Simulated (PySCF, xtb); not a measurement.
BrH3O3Si, SMILES Br[Si](O)(O)O. Other conformers were not sampled.

Harmonic wavenumbers (cm⁻¹) from GFN2-xTB in xtb 6.7.1 at its own minimum, in rising order: 164, 165, 244, 248, 250, 274, 291, 295, 444, 799, 810, 812, 849, 996, 996, 3690, 3692, 3700.

Task: What does PySCF with PBE-D3(BJ)/def2-SVP give at its own minimum? (Estimate from the structure and the level; the computed values follow.)

Result: 95, 98, 236, 236, 249, 291, 315, 315, 447, 790, 791, 791, 813, 974, 974, 3769, 3769, 3770. Paired by order, the mean absolute difference is 32 cm⁻¹ and the zero-point energies are 26.8 and 26.8 kcal/mol.
